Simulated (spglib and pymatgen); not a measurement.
```cif
data_Hf8O48P8S4
_chemical_formula_sum 'Hf8 P8 S4 O48'
_space_group_name_H-M_alt 'Cc'
_space_group_IT_number 9
_space_group_name_Hall 'C -2yc'
_cell_length_a 15.41001
_cell_length_b 8.88290
_cell_length_c 9.21601
_cell_angle_alpha 90.000
_cell_angle_beta 124.023
_cell_angle_gamma 90.000
loop_
_atom_site_label
_atom_site_type_symbol
_atom_site_symmetry_multiplicity
_atom_site_Wyckoff_symbol
_atom_site_fract_x
_atom_site_fract_y
_atom_site_fract_z
_atom_site_occupancy
Hf1 Hf 4 a 0.10760 0.25170 0.06820 1
Hf2 Hf 4 a 0.39680 0.73950 0.43190 1
P1 P 4 a 0.00190 0.03760 0.25110 1
P2 P 4 a 0.14360 0.60690 0.24990 1
S1 S 4 a 0.35640 0.10490 0.24980 1
O1 O 4 a 0.06870 0.06280 0.91250 1
O2 O 4 a 0.44770 0.17520 0.40660 1
O3 O 4 a 0.14020 0.63480 0.41200 1
O4 O 4 a 0.43080 0.43800 0.08860 1
O5 O 4 a 0.04540 0.67670 0.08730 1
O6 O 4 a 0.35770 0.12990 0.09340 1
O7 O 4 a 0.07020 0.13880 0.21910 1
O8 O 4 a 0.14420 0.43650 0.22010 1
O9 O 4 a 0.26150 0.17340 0.22620 1
O10 O 4 a 0.42970 0.63830 0.27620 1
O11 O 4 a 0.35420 0.05830 0.77700 1
O12 O 4 a 0.24340 0.67850 0.28040 1
```

### Question
Compute the powder pattern for Cu Kα radiation (λ = 1.54184 Å).

### Answer
Simulated powder pattern, Cu Kα, λ = 1.54184 Å (kinematic, ideal powder, no thermal factors, no anomalous dispersion; the 30 strongest lines at most, above 1 %, up to 2θ = 90°):

```tsv
2θ (°)	d (Å)	I/Imax (%)	hkl
13.85	6.392	34	(-1 1 1)
13.87	6.386	17	(200)
19.28	4.603	52	(-2 0 2)
19.33	4.592	100	(111)
19.97	4.447	86	(-3 1 1)
19.99	4.441	43	(020)
23.12	3.847	12	(-3 1 2)
23.17	3.839	28	(021)+(310)
27.91	3.196	56	(-2 2 2)
27.94	3.193	28	(400)
30.83	2.900	24	(-3 1 3)
30.88	2.896	24	(022)
30.90	2.894	25	(311)
34.52	2.598	20	(-5 1 3)
34.60	2.592	38	(131)+(420)
34.93	2.568	16	(-6 0 2)
34.98	2.565	31	(-3 3 1)
40.58	2.223	9.2	(-6 2 2)
41.12	2.195	9.2	(113)
45.30	2.002	11	(-5 3 3)
45.34	2.000	11	(-7 1 1)
45.34	2.000	11	(-2 4 2)
46.08	1.970	12	(-2 2 4)
47.36	1.920	17	(620)+(042)
50.63	1.803	12	(-5 1 5)
50.74	1.799	12	(133)
50.76	1.799	12	(422)
54.59	1.681	11	(-9 1 3)
54.64	1.680	11	(-6 4 2)
54.67	1.679	10	(-3 5 1)
```

The structure is the DFT-relaxed one (GGA, GGA+U or r2SCAN) of Materials Project entry mp-2713179. By spglib and pymatgen, symprec 0.01 Å.
